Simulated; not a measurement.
DFT, PBE, plane waves, the program's default PAW files, spin-polarised: WS2, long cell, atoms displaced (from the phase in space group 187, mp-1023937) (S4W2), 6 atoms, spin-polarised from a ferromagnetic start (2 μB on W), ending non-magnetic. Basis and mesh were picked for this test and aren't claimed converged.

```yaml
cell: 3.18, 3.18, 33.90 Å; 90, 90, 120°
distance_to_the_nearest_atom: 2.31 to 2.41 Å
task: single point
k mesh: 6×6×1
hamiltonian.xc: pbe
kind_of_files: paw
scf.occupations.method: gaussian
scf.occupations.width: 0.05 eV
output.forces: true
magnetization.spin_polarized: true
binding of workers (--pin): off
k-point pools (--kpoint-pools): 1
memory maximum (--max-ram): 8GiB
accuracy: medium (default)
basis.precision: auto (default)
basis.xc_grid: 2 (default)
scf.eigensolver.kind: auto (default)
scf.convergence.dr2_threshold: 1e-07 (default)
scf.lower_state_search: light (default)
k-points after symmetry (for each spin): 20
bands_at_the_start: 34
electrons: 52
plane waves at Γ: 5873
cutoff (eV): 420
FFT grid: 24×24×240
symmetry_operations: 1
```

Settings of this run: scf.mixing.algorithm = auto, scf.mixing.preconditioner = kerker, scf.algorithm = auto; 4 threads.

| iteration | dr2 (eV) | Hψ |
|---|---|---|
| 1 | 2.88e0 | 7562 |
| 2 | 1.36e0 | 2362 |
| 3 | 2.73e-1 | 2536 |
| 4 | 1.76e-1 | 3042 |
| 5 | 4.88e-2 | 2202 |
| 6 | 2.85e-2 | 1452 |
| 7 | 1.97e-2 | 2294 |
| 8 | 1.09e-2 | 1809 |
| 9 | 7.21e-3 | 2136 |
| 10 | 5.24e-3 | 1954 |
| 11 | 3.28e-3 | 1473 |
| 12 | 1.93e-3 | 2850 |
| 13 | 3.69e-4 | 2315 |
| 14 | 5.35e-5 | 1885 |
| 15 | 3.45e-6 | 1970 |
| 16 | 7.33e-7 | 2098 |
| 17 | 2.91e-7 | 1997 |
| 18 | 1.41e-7 | 1997 |
| 19 | 1.36e-7 | 1510 |
| 20 | 1.12e-7 | 1408 |
| 21 | 1.62e-7 | 4518 |
| 22 | 8.30e-8 | 5006 |

It converged after 22 SCF iterations (all cycles of the run, searches included).

Question: Which change of one setting makes this cycle converge in far fewer steps?

Answer: This is not unique; one that fits is scf.mixing.preconditioner = auto (default) (12 SCF iterations (all cycles of the run, searches included)) or scf.mixing.preconditioner = resta (12 SCF iterations (all cycles of the run, searches included)), all else kept. The other changes of this size gave: scf.mixing.preconditioner = local_kerker (15); scf.mixing.preconditioner = none (16); scf.mixing.preconditioner = kerker_dos (16); scf.mixing.preconditioner = ldos (16); scf.mixing.algorithm = broyden (32). The first change moves the result by: energy under 0.001 meV/atom, forces (largest component) 0.058 meV/Å, magnetization equal as printed, absolute magnetization under 0.001 μB/atom. Counts are of single runs.

Keys are those of the program.
